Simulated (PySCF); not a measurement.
Gas-phase reaction: 3 NH3 + HSiNH2 + SiH2 + 2 SiHCl2 = 4 SiH2ClNH2

Method: PySCF energies plus ideal-gas RRHO corrections (1 bar). † marks an energy on the PBE0/def2-TZVP geometry and frequencies; other levels use their own. MP2 and CCSD(T) freeze the core. 6-31G* has spherical d functions here. Open shells (unrestricted): SiHCl2 (multiplicity 2); the rest are closed-shell singlets. B3LYP is the form with VWN-RPA correlation. HSiNH2, SiHCl2, SiH2ClNH2: computed as isolated molecules; such fragments, hydroxides, amides, oligomers or adducts are transient or little studied in the gas. MP2 isn't extrapolated to the basis-set limit. CCSD(T) isn't extrapolated to the basis-set limit.

| level | ΔH°(298 K), kJ |
|---|---|
| B3LYP/def2-TZVP† | -858 |
| CCSD(T)/def2-SVP† | (withheld) |
| HF/6-31G* | -844 |
| HF/def2-TZVP† | (withheld) |
| M06-2X/def2-TZVP† | (withheld) |
| MP2/def2-SVP† | -909 |
| r2SCAN/def2-TZVP† | -915 |
| LDA/def2-TZVP† | -967 |
| ωB97M-V/def2-TZVP† | (withheld) |
| ωB97X-V/def2-TZVP† | -946 |

### Question
Some entries are withheld; supply them.

### Answer

- CCSD(T)/def2-SVP†, ΔH°(298 K), kJ: -855
- HF/def2-TZVP†, ΔH°(298 K), kJ: -852
- M06-2X/def2-TZVP†, ΔH°(298 K), kJ: -917
- ωB97M-V/def2-TZVP†, ΔH°(298 K), kJ: -919
